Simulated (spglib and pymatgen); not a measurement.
Space group P-62m (No. 189); a = b = 7.5340 Å, c = 4.1296 Å, α = β = 90.00°, γ = 120.00°

| atom | site | symmetry | x | y | z |
|---|---|---|---|---|---|
| Nd | 3f | m2m | 0.0000 | 0.5873 | 0.0000 |
| Mg | 3g | m2m | 0.7615 | 0.7615 | 0.5000 |
| Pt | 2d | -6.. | 0.3333 | 0.6667 | 0.5000 |
| Pt | 1a | -62m | 0.0000 | 0.0000 | 0.0000 |

**Question.** Decompose the zone-centre vibrations into irreducible representations and say which are IR or Raman active.

**Answer.** Point group -6m2, 9 atoms in the primitive cell, 27 modes. Γ = 2A1' + 2A2' + 7E' + A1'' + 4A2'' + 2E''. Acoustic: E' + A2''. IR active: 6E' + 3A2''. Raman active: 2A1' + 6E' + 2E''. Silent: 2A2' + A1''. (Labels as in phonopy's character tables, standard setting.)

The structure is the DFT-relaxed one (GGA, GGA+U or r2SCAN) of Materials Project entry mp-11091. By spglib and pymatgen, symprec 0.01 Å.
